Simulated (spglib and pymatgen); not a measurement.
The cell below is in an arbitrary setting: basis, origin, orientation and order of atoms are not standard.

```cif
data_B8Co8Tb2
_chemical_formula_sum 'B8 Co8 Tb2'
_space_group_name_H-M_alt 'P 1'
_space_group_IT_number 1
_cell_length_a 5.00043
_cell_length_b 8.58483
_cell_length_c 5.00044
_cell_angle_alpha 90.000
_cell_angle_beta 90.000
_cell_angle_gamma 125.625
loop_
_space_group_symop_operation_xyz
  'x, y, z'
loop_
_atom_site_label
_atom_site_type_symbol
_atom_site_fract_x
_atom_site_fract_y
_atom_site_fract_z
_atom_site_occupancy
B1 B 0.49891 0.96608 0.77114 1
B2 B 0.82457 0.46608 0.59680 1
B3 B 0.14057 0.28208 0.09680 1
B4 B 0.17325 0.46608 0.59680 1
B5 B 0.81491 0.78208 0.92246 1
B6 B 0.48925 0.28208 0.09680 1
B7 B 0.81491 0.78208 0.27114 1
B8 B 0.49891 0.96608 0.42246 1
Co1 Co 0.79379 0.26096 0.34234 1
Co2 Co 0.76557 0.98720 0.09680 1
Co3 Co 0.52003 0.48720 0.84234 1
Co4 Co 0.54825 0.76096 0.59680 1
Co5 Co 0.03933 0.76096 0.59680 1
Co6 Co 0.52003 0.48720 0.35126 1
Co7 Co 0.27449 0.98720 0.09680 1
Co8 Co 0.79379 0.26096 0.85126 1
Tb1 Tb 0.15691 0.62408 0.09680 1
Tb2 Tb 0.15691 0.12408 0.59680 1
```

Question: Determine the space group and list the independent atoms.

Answer: Tetragonal, point group 4/mmm, Pearson symbol tP18; the primitive cell holds 18 atoms. Sites, in one of the equivalent choices of origin:

Space group P4₂/nmc, origin choice 1 (No. 137); a = b = 5.000 Å, c = 6.978 Å, α = β = γ = 90.00°

```
atom  site  symmetry       x       y       z
----  ----  --------  ------  ------  ------
Tb      2a      -4m2  0.0000  0.0000  0.0000
Co      8g       .m.  0.0000  0.2455  0.3631
B       8g       .m.  0.3257  0.0000  0.3420
```

Coordinates from mp-1106036 of the Materials Project (computed, not measured). (spglib and pymatgen; tolerance 0.01 Å.)
